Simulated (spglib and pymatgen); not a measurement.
HoIO in P4/nmm

Space group P4/nmm, origin choice 1 (No. 129); a = b = 3.907 Å, c = 9.406 Å, α = β = γ = 90.00°

```json
[
 {"atom": "Ho", "site": "2c", "symmetry": "4mm", "x": "0.0000", "y": "0.5000", "z": "0.1144"},
 {"atom": "I", "site": "2c", "symmetry": "4mm", "x": "0.5000", "y": "0.0000", "z": "0.3175"},
 {"atom": "O", "site": "2a", "symmetry": "-4m2", "x": "0.0000", "y": "0.0000", "z": "0.0000"}
]
```

Question: Do the factor-group analysis of the Γ-point phonons.

Answer: Point group 4/mmm, 6 atoms in the primitive cell, 18 modes. Γ = 2A1g + B1g + 3Eg + 3A2u + 3Eu. Acoustic: A2u + Eu. IR active: 2A2u + 2Eu. Raman active: 2A1g + B1g + 3Eg. Silent: none. (Labels as in phonopy's character tables, standard setting.)

The structure is the DFT-relaxed one (GGA, GGA+U or r2SCAN) of Materials Project entry mp-753173. Worked out with spglib and pymatgen to 0.01 Å.
